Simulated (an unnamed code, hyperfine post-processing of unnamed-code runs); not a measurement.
# 31P NMR of paramagnetic Na2ZrNiP4O14, part 2 of 2

Aim: the shifts that the unpaired electrons of Ni give to the NMR lines of 31P, 23Na and 17O in Na2ZrNiP4O14 at 330 K.

DFT, r2SCAN, plane-wave PAW, default files, collinear spin, scalar-relativistic.

So far, absolute magnetization (μB): step 2 (the ferromagnetic state) 2.07.

**3. Cost against result**

Spin transfer to the ligands hangs on how far the functional delocalises the open shell, so other levels show how much the fields depend on it.

Contact fields (T) with all moments parallel; times on 8 threads of Intel Xeon Platinum 8259CL at 2.50GHz (Skylake/Cascade Lake), shared host. Each level takes the cutoff that its files ask for.

| level | moment (μB) | time | P(1) | P(2) | P(3) | P(4) | Na(1) | Na(2) |
| --- | --- | --- | --- | --- | --- | --- | --- | --- |
| r2SCAN | 2.00 | 78 s | 1.52 | -0.0189 | 0.594 | 0.617 | 0.0112 | -0.0121 |
| LDA +U Ni 4 eV | 2.00 | 40 s | 1.47 | -0.0116 | 0.572 | 0.597 | 0.0133 | -0.00877 |
| PBEsol +U Ni 6.2 eV | 2.00 | 38 s | 1.34 | 0.0138 | 0.546 | 0.574 | 0.0130 | -0.00445 |

**4. From fields to shifts**

The shift is δ = B · g μB (S + 1) / (3 k_B (T − Θ)) with g = 2; at 330 K and Θ = 0 K one tesla gives 2714 ppm. The anisotropy is a sum over point dipoles on the Ni ions, scaled alike; on atoms bound to Ni, spin in their own p shell adds an anisotropy that this leaves out.

| site | nucleus | δ_iso (ppm) | reduced anisotropy (ppm) | asymmetry |
| --- | --- | --- | --- | --- |
| P(1) | 31P | 4130 | 429 | 0.14 |
| P(2) | 31P | -51 | 228 | 0.11 |
| P(3) | 31P | 1610 | 267 | 0.16 |
| P(4) | 31P | 1680 | 450 | 0.12 |
| Na(1) | 23Na | 30 | 179 | 0.61 |
| Na(2) | 23Na | -33 | 215 | 0.63 |
| O(1) | 17O | 12400 | 1180 | 0.01 |
| O(2) | 17O | -35 | 180 | 0.20 |
| O(3) | 17O | -40 | 122 | 0.63 |
| O(4) | 17O | 359 | 141 | 0.30 |
| O(5) | 17O | -8.7 | -102 | 0.83 |
| O(6) | 17O | 5580 | 773 | 0.07 |
| O(7) | 17O | 63 | 184 | 0.69 |
| O(8) | 17O | 8050 | 908 | 0.02 |
| O(9) | 17O | -94 | 257 | 0.38 |
| O(10) | 17O | 13500 | 1240 | 0.02 |
| O(11) | 17O | -26 | -163 | 0.93 |
| O(12) | 17O | 11800 | 1190 | 0.02 |
| O(13) | 17O | 11100 | 1150 | 0.01 |
| O(14) | 17O | 224 | 117 | 0.98 |
| Zr | 91Zr | -296 | 188 | 0.32 |

The reduced anisotropy is δ_zz − δ_iso, with zz the principal value farthest from δ_iso. The Weiss constant adds its own doubt: exchange couplings from semilocal functionals can miss even their sign, and a Θ lower by 100 K would lower every shift by 23 %.

31P MAS at 2.35 T (40.5 MHz), 62.5 kHz, 330 K; contact and dipolar shift alone, no orbital or quadrupolar part; lines under 1.5 % of the strongest are left out. NMR lines, with heights relative to the strongest:

| position (ppm) | label | intensity |
| --- | --- | --- |
| -51.3 | P(2) centre | 100 |
| 1612.5 | P(3) centre | 100 |
| 1675.4 | P(4) centre | 99 |
| 4132.3 | P(1) centre | 99 |

**5. A run that failed**

One trial run was spoilt on purpose (a misspelt key).

File input.yaml:

```yaml
crystal:
  lattice:
    - [6.591236, 0.0, 0.0]
    - [0.937226, 6.545317, 0.0]
    - [0.552796, 2.808932, 6.403103]
  atoms:
    - { symbol: Zr, position: [0.0096103927, 0.9742142773, 0.004797428] }
    - { symbol: Ni, position: [0.6986246448, 0.791265771, 0.4528625836], spin: 2.0 }
    - { symbol: P, position: [0.7312944231, 0.2437739506, 0.5631561654] }
    - { symbol: P, position: [0.4944144646, 0.1185139492, 0.9751736181] }
    - { symbol: P, position: [0.970050955, 0.5419503041, 0.8565454063] }
    - { symbol: P, position: [0.2226498945, 0.6795810257, 0.4543237452] }
    - { symbol: Na, position: [0.5455808788, 0.5720227952, 0.0971911262] }
    - { symbol: Na, position: [0.2707342184, 0.1808895318, 0.3956897806] }
    - { symbol: O, position: [0.6696862488, 0.1075810146, 0.4545996474] }
    - { symbol: O, position: [0.4238699214, 0.2819586057, 0.0671009395] }
    - { symbol: O, position: [0.9276959322, 0.1313078508, 0.6938029686] }
    - { symbol: O, position: [0.9711485688, 0.2957785901, 0.0049643224] }
    - { symbol: O, position: [0.3252996444, 0.9775503516, 0.9733034142] }
    - { symbol: O, position: [0.6857849145, 0.9522234361, 0.0822553312] }
    - { symbol: O, position: [0.5548700749, 0.2462247925, 0.7366054165] }
    - { symbol: O, position: [0.0270584901, 0.8393338742, 0.3410407087] }
    - { symbol: O, position: [0.140531449, 0.5373537551, 0.6858681723] }
    - { symbol: O, position: [0.7642360446, 0.6439319245, 0.7584593405] }
    - { symbol: O, position: [0.2954765536, 0.5214028996, 0.3558114296] }
    - { symbol: O, position: [0.3813906458, 0.8150874282, 0.4735521832] }
    - { symbol: O, position: [0.7446268534, 0.4862443581, 0.422234245] }
    - { symbol: O, position: [0.0378637866, 0.675407514, 0.9701620276] }
magnetization:
  spin_polarized: true
kpoints:
  mp_grid: { grid: [3, 4, 3] }
scf:
  lower_state_search: "off"
  occupations: { method: fermi_dirac, width: 0.02 }
  max_iter: 60
hamiltonian:
  xcs: r2scan
output:
  efg:
    contact_densities: true
    quadrupole_moments_barn: { Zr: -0.176, Ni: 0.162, Na: 0.104, O: -0.02558 }
  forces: true
```

The run is started by

```bash
> dft run input.yaml --threads 8 --pin off --max-ram 16384MiB --backend cpu --events-out ev --progress --plain --runs-dir out
```

Output:

```text
Error: YAML parse error: error: line 38 column 3: unknown field `xcs`, expected one of xc, dispersion, noncollinear_xc, pseudopotentials, hubbard, deformation_potential_offset, integrals
  --> <input>:38:3
   |
36 |   max_iter: 60
37 | hamiltonian:
38 |   xcs: r2scan
   |   ^ unknown field `xcs`, expected one of xc, dispersion, noncollinear_xc, pseudopotentials, hubbard, deformation_potential_offset, integrals
39 | output:
40 |   efg:
   |
```

It took 0.03 s on 8 threads of Intel Xeon Platinum 8259CL at 2.50GHz (Skylake/Cascade Lake), shared host; peak memory 0.03 GiB.

The program refused it. It gives no fields.

**6. What came out**

| Item | Value |
| --- | --- |
| spin of Ni | 1.00 |
| 31P contact shift at 330 K, Θ = 0 K | 4130, -51, 1610, 1680 ppm |
| 23Na contact shift at 330 K, Θ = 0 K | 30, -33 ppm |
| 91Zr contact shift at 330 K, Θ = 0 K | -296 ppm |

What this shows: At 330 K the Ni moments shift 31P on P(1) by 4130 ppm, 31P on P(2) by -51 ppm, 31P on P(3) by 1610 ppm, 31P on P(4) by 1680 ppm, 23Na on Na(1) by 30 ppm and 23Na on Na(2) by -33 ppm, scaled with a pure Curie law. No Weiss constant was computed, so the shifts are given for a pure Curie law; each 30 K of Θ would move them by about 9 %. Over the levels shown that keep the moment, the field at P(1) runs from 1.34 T (PBEsol +U Ni 6.2 eV) to 1.52 T (r2SCAN); among the sites in the table it changes sign at P(2). On P(2) the levels differ even in sign, so neither size nor sign of that shift is settled. The shift of P(2) and Na(2) is negative: the spin density at the nucleus is opposite to the Ni moments, the mark of spin polarisation outweighing delocalisation. All this holds only well above the ordering temperature and the strongest exchange, neither of which is computed. The orbital (chemical) shift and the pseudocontact shift from g anisotropy are not included. g = 2 is used; Ni²⁺ has g near 2.2, which would raise the shifts by about a tenth. For anions bound to the magnetic ion the point-dipole anisotropy lacks the spin in their own p orbitals, and their lines are broad and relax fast. On O(2), O(3), O(4), O(5), O(7) and O(11) and others total and valence fields differ by over a quarter of the total (by up to 2.2 times the total); that core part hangs on the functional and on the program's treatment of the cores, and where it exceeds the total neither size nor sign of the shift is settled. The dipole sum is for a spherical crystallite; bulk susceptibility, which broadens real lines, and quadrupolar couplings are left out.

[Logs are printed without paths, hosts, clocks, repeated set-up lines and the standing remarks that a program may print on its own settings, such as how far it seeks lower states.]

[Hosts, paths, dates, database ids (printed as entryN), source tags and the programs' standing remarks are cut or masked in the printed files.]
